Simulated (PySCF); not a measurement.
Gas-phase reaction: 2 AlF₂ + 2 HF + 2 NH₃ ⇌ 2 AlF₃.NH₃ + H₂

Method: PySCF energies plus ideal-gas RRHO corrections (1 bar). † marks an energy on the PBE0/def2-TZVP geometry and frequencies; other levels use their own. MP2 and CCSD(T) freeze the core. 6-31G* has spherical d functions here. Open shells (unrestricted): AlF₂ (multiplicity 2); the rest are closed-shell singlets. B3LYP is the form with VWN-RPA correlation. Adducts (AlF₃.NH₃) have no counterpoise correction, and HF, PBE, BLYP, B3LYP and PBE0 lack dispersion. AlF₃.NH₃: computed as isolated molecules; such fragments, hydroxides, amides, oligomers or adducts are transient or little studied in the gas. MP2 isn't extrapolated to the basis-set limit. CCSD(T) isn't extrapolated to the basis-set limit.

| level | ΔH°(298 K), kJ |
|---|---|
| B3LYP/6-31G* | … |
| BLYP/def2-TZVP† | -860 |
| CCSD(T)/def2-SVP† | -981 |
| HF/def2-TZVP† | … |
| M06-2X/def2-TZVP† | … |
| MP2/def2-SVP† | -986 |
| MP2/def2-TZVPP† | -920 |
| PBE/def2-TZVP† | -868 |
| PBE0/def2-SVP† | -968 |
| r2SCAN/def2-TZVP† | … |
| ωB97X-V/def2-TZVP† | -951 |

### Question
What belongs in the gaps?

### Answer

- B3LYP/6-31G*, ΔH°(298 K), kJ: -1006
- HF/def2-TZVP†, ΔH°(298 K), kJ: -854
- M06-2X/def2-TZVP†, ΔH°(298 K), kJ: -950
- r2SCAN/def2-TZVP†, ΔH°(298 K), kJ: -933
